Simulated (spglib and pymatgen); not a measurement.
```cif
data_Br8Nb4S8
_chemical_formula_sum 'Nb4 S8 Br8'
_space_group_name_H-M_alt 'C2/m'
_space_group_IT_number 12
_space_group_name_Hall '-C 2y'
_cell_length_a 6.66436
_cell_length_b 11.45044
_cell_length_c 7.15350
_cell_angle_alpha 90.000
_cell_angle_beta 109.522
_cell_angle_gamma 90.000
loop_
_atom_site_label
_atom_site_type_symbol
_atom_site_symmetry_multiplicity
_atom_site_Wyckoff_symbol
_atom_site_fract_x
_atom_site_fract_y
_atom_site_fract_z
_atom_site_occupancy
Nb1 Nb 4 g 0.00000 0.12574 0.00000 1
S1 S 4 i 0.13861 0.00000 0.30203 1
S2 S 4 i 0.32152 0.00000 0.12902 1
Br1 Br 8 j 0.26911 0.29578 0.22977 1
```

Q: How many optical modes are there at Γ, of which symmetry, and which show in IR and Raman spectra?

A: Point group 2/m, 10 atoms in the primitive cell, 30 modes. Γ = 8Ag + 7Bg + 6Au + 9Bu. Acoustic: Au + 2Bu. IR active: 5Au + 7Bu. Raman active: 8Ag + 7Bg. Silent: none. (Labels as in phonopy's character tables, standard setting.)

Coordinates from mp-1079264 of the Materials Project (computed, not measured). By spglib and pymatgen, symprec 0.01 Å.
